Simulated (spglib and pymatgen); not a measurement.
# NaNdO$_{2}$: a form to analyse

The cell below is in an arbitrary setting: basis, origin, orientation and order of atoms are not standard.

```
CELL_PARAMETERS angstrom
      7.15355    -5.81604     5.95173
     -3.84466     0.36295    -5.14093
     -0.51317     9.26423    -0.44680
ATOMIC_POSITIONS crystal
  Na 0.17322 0.63852 0.11671
  Na 0.92322 0.13852 0.61671
  Nd 0.42322 0.13852 0.61671
  Nd 0.67322 0.63852 0.11671
  O  0.45397 0.63852 0.11671
  O  0.89247 0.63852 0.11671
  O  0.64247 0.13852 0.61671
  O  0.20397 0.13852 0.61671
```

Question: Determine the space group and list the independent atoms.

Answer: Tetragonal, point group 4/mmm, Pearson symbol tI16; the primitive cell holds 8 atoms. Sites, in one of the equivalent choices of origin:

Space group I4₁/amd, origin choice 1 (No. 141); a = b = 4.741 Å, c = 10.974 Å, α = β = γ = 90.00°

| atom | site | symmetry | x | y | z |
|---|---|---|---|---|---|
| Na | 4b | -4m2 | 0.0000 | 0.0000 | 0.5000 |
| Nd | 4a | -4m2 | 0.0000 | 0.0000 | 0.0000 |
| O | 8e | 2mm. | 0.0000 | 0.0000 | 0.2192 |

Coordinates from mp-8128 of the Materials Project (computed, not measured). (spglib and pymatgen; tolerance 0.01 Å.)
